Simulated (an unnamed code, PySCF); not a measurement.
System: C3H5O, charge 0, multiplicity 2. It need not be the lowest isomer of its formula. 
Structure (B3LYP-D3(BJ)/def2-TZVP (unnamed code) minimum search):
```
C
C 1 1.3061
H 2 1.0850 1 122.61
H 2 1.0932 3 116.11 1 179.73
C 1 1.4707 2 138.10 3 179.65
H 5 1.0918 1 110.62 2 -120.72
H 5 1.1054 6 107.13 1 -117.91
O 5 1.4220 6 105.89 7 -118.34
H 8 0.9639 5 108.16 6 -169.42
```
Charge 0, spin multiplicity 2.

Total electronic energies in hartree. Cores are frozen in the correlated levels unless marked. Open shells are spin-unrestricted. Spin-orbit coupling is left out. No relativistic terms. CBS marks a two-point X^-3 extrapolation of the correlation energy; Hartree-Fock from the larger set. The bracket is a focal-point correction in the basis named.

The UHF reference is spin-contaminated (<S^2> 0.17 over the pure value in the largest basis). 

```json
[
 {"level": "HF/aug-cc-pVDZ", "program": "unnamed code", "energy (Eh)": "-191.31217"},
 {"level": "M06-2X/def2-TZVPD", "program": "PySCF", "energy (Eh)": "…"},
 {"level": "CAM-B3LYP/def2-TZVPD", "program": "unnamed code", "energy (Eh)": "-192.42258"},
 {"level": "wB97X-V/def2-TZVPD", "program": "unnamed code", "energy (Eh)": "-192.44933"},
 {"level": "B2PLYP-D3(BJ)/def2-TZVPD", "program": "unnamed code + dftd3", "energy (Eh)": "-192.35585"},
 {"level": "SCS-MP2/6-31G", "program": "unnamed code", "energy (Eh)": "-191.55089"},
 {"level": "SCS-MP2/6-31G*", "program": "unnamed code", "energy (Eh)": "-191.78620"},
 {"level": "SCS-MP2/aug-cc-pVTZ", "program": "unnamed code", "energy (Eh)": "-192.05689"},
 {"level": "RI-MP2/CBS(aug-cc-pVTZ,aug-cc-pVQZ)+[CCSD(T)-MP2]/aug-cc-pVTZ", "program": "unnamed code", "energy (Eh)": "-192.2179"}
]
```

Some entries are withheld; supply them.


- M06-2X/def2-TZVPD, energy (Eh): -192.42597
